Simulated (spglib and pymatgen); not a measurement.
Simulated powder pattern, Cu Kα, λ = 1.54184 Å (kinematic, ideal powder, no thermal factors, no anomalous dispersion; the 14 strongest lines at most, above 1 %, up to 2θ = 90°):

```tsv
2θ (°)	I/Imax (%)
18.44	78
20.25	46
24.90	14
31.07	29
31.16	100
32.30	19
34.40	43
40.22	18
42.93	20
45.43	30
48.71	16
55.33	19
58.91	25
63.04	14
```

Question: To which candidate does the pattern belong?
A) CrAuO2, R-3m, hexagonal axes (No. 166), a = b = 3.0151 Å, c = 18.3430 Å, α = β = 90.00°, γ = 120.00°
B) KCrO2, R-3m, hexagonal axes (No. 166), a = b = 3.0617 Å, c = 17.8064 Å, α = β = 90.00°, γ = 120.00°
C) VHgO3, P-1 (No. 2), a = 3.5834 Å, b = 4.8787 Å, c = 8.6258 Å, α = 93.68°, β = 101.54°, γ = 91.26°
D) CrHgO4, Cmcm (No. 63), a = 5.7565 Å, b = 8.7708 Å, c = 7.1527 Å, α = β = γ = 90.00°

Answer: D, CrHgO4, Cmcm (No. 63), a = 5.7565 Å, b = 8.7708 Å, c = 7.1527 Å, α = β = γ = 90.00°

Other candidates: VHgO3, DFT-relaxed, Materials Project mp-29188; CrAuO2, DFT-relaxed, Materials Project mp-996996; KCrO2, DFT-relaxed, Materials Project mp-546552.

Structure: Materials Project mp-19380, relaxed with DFT. By spglib and pymatgen, symprec 0.01 Å.
